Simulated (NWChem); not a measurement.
C$_{2}$H$_{5}$FOSi; SMILES O=C[C@H](F)[SiH3]

```xyz
10

O      0.8076     1.9865     0.0909
C     -0.2042     1.3684     0.2813
C     -0.5082     0.0411    -0.3578
F     -1.7348    -0.4131     0.0811
Si     0.8353    -1.2807     0.0232
H     -1.0157     1.7236     0.9702
H     -0.5477     0.1917    -1.4539
H      0.3657    -2.5731    -0.5513
H      0.9798    -1.4006     1.5021
H      2.1219    -0.8647    -0.6001
```
Atoms are numbered in this order, from 1.

Program: NWChem. Pople sets run with spherical d functions. Structure relaxed at the PBE0/def2-SVP level. Level: PBE0/6-31G* with SMD (1 M gas to 1 M solution), gas-phase geometry. Reactions with the solvent are ignored.

**Question.** Order these by “cavity-dispersion-structure term (kcal/mol)”, lowest first: water; dimethyl sulfoxide; benzene; 1-propanol.

**Answer.** benzene (-1.0), dimethyl sulfoxide (0.4), 1-propanol (1.8), water (4.8)
